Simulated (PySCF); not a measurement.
Gas-phase reaction: 2 C2H4 + 2 H = C4H10 (n-butane)

Method: PySCF energies (xtb for GFN2) plus ideal-gas RRHO corrections (1 bar). The comparison is the NASA 1993 polynomial table, which mixes measured and estimated data. † marks an energy on the PBE0/def2-TZVP geometry and frequencies; other levels use their own. 6-31G* has spherical d functions here. Open shells (unrestricted): H (multiplicity 2); the rest are closed-shell singlets. GFN2 has no spin-polarisation term. B3LYP is the form with VWN-RPA correlation.

| level | ΔH°(298 K), kJ |
|---|---|
| table | -666.8 |
| B3LYP/6-31G* | (withheld) |
| BLYP/def2-TZVP† | -607.5 |
| GFN2-xTB | (withheld) |
| PBE0/def2-SVP† | (withheld) |
| ωB97X-V/def2-TZVP† | -685.6 |

Problem. Fill in the missing entries.

Solution. 
- B3LYP/6-31G*, ΔH°(298 K), kJ: -679.5
- GFN2-xTB, ΔH°(298 K), kJ: -815.2
- PBE0/def2-SVP†, ΔH°(298 K), kJ: -693.2
